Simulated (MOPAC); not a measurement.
Input file for MOPAC: PM3 on C2H6O2 (SMILES OCCO), a point of a torsion scan.

```
PM3 1SCF PRECISE CHARGE=0 THREADS=1
C2H6O2

O      1.37206163 1    -0.37932157 1     0.60785820 1
C      0.52041701 1     0.60453507 1     0.06471346 1
C     -0.76254910 1    -0.03869163 1    -0.48578220 1
O     -1.22033692 1    -1.05340833 1     0.36950447 1
H      1.69986057 1    -0.93987457 1    -0.10602980 1
H      0.27782964 1     1.25990725 1     0.90473361 1
H      1.01992672 1     1.19180718 1    -0.71383355 1
H     -1.55146921 1     0.70940838 1    -0.59266961 1
H     -0.55574252 1    -0.47118160 1    -1.47940160 1
H     -0.46314750 1    -1.32823959 1     0.90966275 1
```

It printed:

```
*******************************************************************************
 **                                                                           **
 **                              MOPAC v23.2.5                                **
 **                                                                           **
 *******************************************************************************
 ** MOPAC's Digital Object Identifier: https://doi.org/10.5281/zenodo.6511958 **
 **                                                                           **
 ** Please cite the open-source release paper for use of this MOPAC version:  **
 ** J. E. Moussa and J. J. P. Stewart (2026)                                  **
 ** MOPAC: An open-source semiempirical molecular orbital program             **
 ** J. Open Source Softw., 11(119), 8025, https://doi.org/10.21105/joss.08025 **
 *******************************************************************************

                              PM3 CALCULATION RESULTS

 *******************************************************************************
 *  PM3        - The PM3 Hamiltonian to be used
 *
 *
 *
 *                 CHARGE ON SYSTEM = 0
 *
 *
 *
 *  PRECISE    - TIGHTER CRITERIA TO BE USED
 *  1SCF       - DO 1 SCF AND THEN STOP
 *  THREADS=1  - MULTI-THREADING NOT USED
 *  T=         - A TIME OF 172800.0 SECONDS REQUESTED
 *  DUMP=N     - RESTART FILE WRITTEN EVERY 7200.0 SECONDS REQUESTED
 *******************************************************************************
PM3 1SCF PRECISE CHARGE=0 THREADS=1
 C2H6O2

   ATOM   CHEMICAL          X               Y               Z
  NUMBER   SYMBOL      (ANGSTROMS)     (ANGSTROMS)     (ANGSTROMS)

     1       O          1.37206163  *  -0.37932157  *   0.60785820  *
     2       C          0.52041701  *   0.60453507  *   0.06471346  *
     3       C         -0.76254910  *  -0.03869163  *  -0.48578220  *
     4       O         -1.22033692  *  -1.05340833  *   0.36950447  *
     5       H          1.69986057  *  -0.93987457  *  -0.10602980  *
     6       H          0.27782964  *   1.25990725  *   0.90473361  *
     7       H          1.01992672  *   1.19180718  *  -0.71383355  *
     8       H         -1.55146921  *   0.70940838  *  -0.59266961  *
     9       H         -0.55574252  *  -0.47118160  *  -1.47940160  *
    10       H         -0.46314750  *  -1.32823959  *   0.90966275  *



          CARTESIAN COORDINATES

    NO.       ATOM           X           Y           Z

     1         O          1.3721     -0.3793      0.6079
     2         C          0.5204      0.6045      0.0647
     3         C         -0.7625     -0.0387     -0.4858
     4         O         -1.2203     -1.0534      0.3695
     5         H          1.6999     -0.9399     -0.1060
     6         H          0.2778      1.2599      0.9047
     7         H          1.0199      1.1918     -0.7138
     8         H         -1.5515      0.7094     -0.5927
     9         H         -0.5557     -0.4712     -1.4794
    10         H         -0.4631     -1.3282      0.9097

  H: (PM3): J. J. P. STEWART, J. COMP. CHEM. 10, 209 (1989).
  C: (PM3): J. J. P. STEWART, J. COMP. CHEM. 10, 209 (1989).
  O: (PM3): J. J. P. STEWART, J. COMP. CHEM. 10, 209 (1989).

           Empirical Formula: C2 H6 O2  =    10 atoms



      MOLECULAR POINT GROUP   :   C1


      RHF CALCULATION, NO. OF DOUBLY OCCUPIED LEVELS = 13


 -------------------------------------------------------------------------------
 PM3 1SCF PRECISE CHARGE=0 THREADS=1
 C2H6O2



     1SCF WAS SPECIFIED, SO BFGS WAS NOT USED
     SCF FIELD WAS ACHIEVED


                              PM3 CALCULATION
                                                       MOPAC v23.2.5 Linux




          FINAL HEAT OF FORMATION =        -96.02916 KCAL/MOL =    -401.78602 KJ/MOL


          COSMO AREA              =         95.64 SQUARE ANGSTROMS
          COSMO VOLUME            =         78.90 CUBIC ANGSTROMS

          IONIZATION POTENTIAL    =         10.957959 EV
          HOMO LUMO ENERGIES (EV) =        -10.958  2.858
          NO. OF FILLED LEVELS    =         13
          MOLECULAR WEIGHT        =         62.0682         POINT GROUP:  C1

          MOLECULAR DIMENSIONS (Angstroms)

            Atom       Atom       Distance
            H     8    H     5     3.67806
            H    10    H     7     3.34436
            H     9    H     6     3.00492


          SCF CALCULATIONS        =          1





   ATOM   CHEMICAL          X               Y               Z
  NUMBER   SYMBOL      (ANGSTROMS)     (ANGSTROMS)     (ANGSTROMS)

     1       O          1.37206163  *  -0.37932157  *   0.60785820  *
     2       C          0.52041701  *   0.60453507  *   0.06471346  *
     3       C         -0.76254910  *  -0.03869163  *  -0.48578220  *
     4       O         -1.22033692  *  -1.05340833  *   0.36950447  *
     5       H          1.69986057  *  -0.93987457  *  -0.10602980  *
     6       H          0.27782964  *   1.25990725  *   0.90473361  *
     7       H          1.01992672  *   1.19180718  *  -0.71383355  *
     8       H         -1.55146921  *   0.70940838  *  -0.59266961  *
     9       H         -0.55574252  *  -0.47118160  *  -1.47940160  *
    10       H         -0.46314750  *  -1.32823959  *   0.90966275  *

                             CARTESIAN COORDINATES

   1    O        1.372061630    -0.379321570     0.607858200
   2    C        0.520417010     0.604535070     0.064713460
   3    C       -0.762549100    -0.038691630    -0.485782200
   4    O       -1.220336920    -1.053408330     0.369504470
   5    H        1.699860570    -0.939874570    -0.106029800
   6    H        0.277829640     1.259907250     0.904733610
   7    H        1.019926720     1.191807180    -0.713833550
   8    H       -1.551469210     0.709408380    -0.592669610
   9    H       -0.555742520    -0.471181600    -1.479401600
  10    H       -0.463147500    -1.328239590     0.909662750


           Empirical Formula: C2 H6 O2  =    10 atoms



      MOLECULAR POINT GROUP   :   C1


                  EIGENVALUES
 -40.34053 -35.89533 -29.11232 -22.64104 -18.49289 -17.48885 -16.86539 -15.85141
 -14.62504 -13.30246 -12.74514 -11.72156 -10.95796   2.85765   3.13259   3.48715
   3.66049   3.81773   4.39781   4.55305   5.06141   5.67935


              NET ATOMIC CHARGES AND DIPOLE CONTRIBUTIONS

  ATOM NO.   TYPE          CHARGE      No. of ELECS.   s-Pop       p-Pop
    1          O          -0.310248        6.3102     1.81287     4.49738
    2          C           0.018246        3.9818     1.16219     2.81957
    3          C           0.032265        3.9677     1.15831     2.80943
    4          O          -0.324419        6.3244     1.81482     4.50960
    5          H           0.189999        0.8100     0.81000
    6          H           0.066400        0.9336     0.93360
    7          H           0.037997        0.9620     0.96200
    8          H           0.055698        0.9443     0.94430
    9          H           0.026434        0.9736     0.97357
   10          H           0.207630        0.7924     0.79237
 DIPOLE           X         Y         Z       TOTAL
 POINT-CHG.     0.663     0.821    -0.929     1.406
 HYBRID         0.628    -0.083    -0.450     0.777
 SUM            1.291     0.737    -1.379     2.028


          ATOMIC ORBITAL ELECTRON POPULATIONS

     Atom    s        px        py        pz
    1  O   1.81287   1.64911   1.46320   1.38507
    2  C   1.16219   0.91432   0.91765   0.98759
    3  C   1.15831   0.95351   0.92265   0.93327
    4  O   1.81482   1.41417   1.54516   1.55028
    5  H   0.81000
    6  H   0.93360
    7  H   0.96200
    8  H   0.94430
    9  H   0.97357
   10  H   0.79237

 **********************
 *                    *
 * JOB ENDED NORMALLY *
 *                    *
 **********************




 == MOPAC DONE ==
```

The run finished.

Cost: about 0.020 core-seconds (a rough figure).
